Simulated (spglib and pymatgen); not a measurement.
Space group C2/c (No. 15); a = 10.7028 Å, b = 10.3038 Å, c = 7.4655 Å, α = γ = 90.00°, β = 130.56°

| atom | site | symmetry | x | y | z |
|---|---|---|---|---|---|
| Rb | 4e | 2 | 0.0000 | 0.1986 | 0.7500 |
| Lu | 4e | 2 | 0.0000 | 0.2258 | 0.2500 |
| W | 8f | 1 | 0.1966 | 0.4980 | 0.2275 |
| O | 8f | 1 | 0.3111 | 0.0711 | 0.0599 |
| O | 8f | 1 | 0.2128 | 0.1561 | 0.6187 |
| O | 8f | 1 | 0.0188 | 0.3892 | 0.4622 |
| O | 8f | 1 | 0.1308 | 0.0885 | 0.1981 |

Task: What layers does a cut along (010) meet, and what is the surface unit cell?

Result: Surface mesh 7.465 Å × 8.147 Å, angle 93.6°, area 60.70 Å². The stacking repeats (up to a lateral shift) every 5.152 Å. Layers (atoms within 0.1 Å grouped), per mesh:

| layer | height (Å) | atoms | formal charge | gap to next (Å) |
|---|---|---|---|---|
| 1 | 0.00 | O2 | -4 | 0.18 |
| 2 | 0.18 | O2 | -4 | 0.23 |
| 3 | 0.41 | O2 | -4 | 0.47 |
| 4 | 0.88 | O2 | -4 | 0.44 |
| 5 | 1.31 | Rb | +1 | 0.28 |
| 6 | 1.59 | Lu | +3 | 0.50 |
| 7 | 2.09 | Lu | +3 | 0.28 |
| 8 | 2.37 | Rb | +1 | 0.44 |
| 9 | 2.81 | O2 | -4 | 0.47 |
| 10 | 3.28 | O2 | -4 | 0.23 |
| 11 | 3.51 | O2 | -4 | 0.18 |
| 12 | 3.69 | O2 | -4 | 0.73 |
| 13 | 4.42 | W4 | +24 | 0.73 |

With formal charges Rb +1, Lu +3, W +6, O -2: the layers are charged, but a repeat unit that starts at layer 4 has no dipole, Tasker type II (non-polar for that cut).

Structure: Materials Project mp-1209359, relaxed with DFT. Worked out with spglib and pymatgen to 0.01 Å.
